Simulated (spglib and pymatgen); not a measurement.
# Sm₄MgRh structure problem

A powder of Sm₄MgRh is cubic.

Simulated powder pattern, Cu Kα, λ = 1.54184 Å (kinematic, ideal powder, no thermal factors, no anomalous dispersion; the 18 strongest lines at most, above 1 %, up to 2θ = 90°):

```
2θ (°)  I/Imax (%)
------  ----------
10.98           22
12.69          7.3
27.87           42
31.41           54
33.37          100
36.43           33
46.48           10
50.23           11
53.78           14
55.92           51
57.18           15
66.71           11
68.60          9.4
69.72           12
81.31          8.1
83.07          9.6
84.13           16
85.88           16
```

**Question.** Index the lines and give the lattice centring and cell parameters.

**Answer.** Centring F, a = 13.951 Å, b = 13.951 Å, c = 13.951 Å, α = 90.00°, β = 90.00°, γ = 90.00°. Lines: 10.98° (111), 12.69° (200), 27.87° (331), 31.41° (422), 33.37° (511)+(333), 36.43° (440), 46.48° (551)+(711), 50.23° (553)+(731), 53.78° (733), 55.92° (660)+(822), 57.18° (555)+(751), 66.71° (933)+(755), 68.60° (10 2 0)+(862), 69.72° (951)+(773), 81.31° (973)+(11 3 3), 83.07° (884)+(12 0 0), 84.13° (11 5 1)+(777), 85.88° (10 6 4)+(12 2 2). The structure behind the pattern has space group F-43m (No. 216); the lines alone need not fix it.

The structure is the DFT-relaxed one (GGA, GGA+U or r2SCAN) of Materials Project entry mp-567957. By spglib and pymatgen, symprec 0.01 Å.
